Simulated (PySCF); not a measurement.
Gas-phase reaction: SnH4 + 2 Br2 → SnBr4 + 4 H

Computed with PySCF and rigid-rotor harmonic-oscillator thermochemistry at 1 bar. † marks an energy on the PBE0/def2-TZVP geometry and frequencies; other levels use their own. CCSD(T) freezes the core. Open shells (unrestricted): H (multiplicity 2); the rest are closed-shell singlets. Sn: scalar-relativistic def2 core potential, no spin-orbit coupling. Br: all electrons, no relativistic terms. CCSD(T) isn't extrapolated to the basis-set limit. The harmonic model lacks anharmonicity and excited electronic states, which grow with temperature; levels with a mode under 35 cm⁻¹ are left out. Soft modes under 120 cm⁻¹ make the harmonic entropy rough for SnBr4.

| level | ΔE electronic, kJ | ΔH°(298 K), kJ | ΔS°(298 K), J/K | ΔG°(1600 K), kJ |
|---|---|---|---|---|
| CCSD(T)/def2-SVP† | 325 | 281 | 155 | -30 |
| M06-2X/def2-TZVP† | 313 | 269 | 155 | -42 |
| PBE/def2-SVP | 356 | 314 | 156 | 3 |
| PBE/def2-TZVP† | 368 | 324 | 155 | 13 |
| PBE0/def2-SVP† | 338 | 294 | 155 | -17 |
| PBE0/def2-TZVP | 348 | 303 | 155 | -7 |
| r2SCAN/def2-TZVP† | 344 | 300 | 155 | -11 |
| LDA/def2-TZVP† | 444 | 400 | 155 | 89 |
| ωB97M-V/def2-TZVP† | 371 | 327 | 155 | 16 |
| ωB97X-V/def2-TZVP† | 364 | 320 | 155 | 9 |
ΔH° is lowest at M06-2X/def2-TZVP† and highest at LDA/def2-TZVP†. No reference value is set beside these.
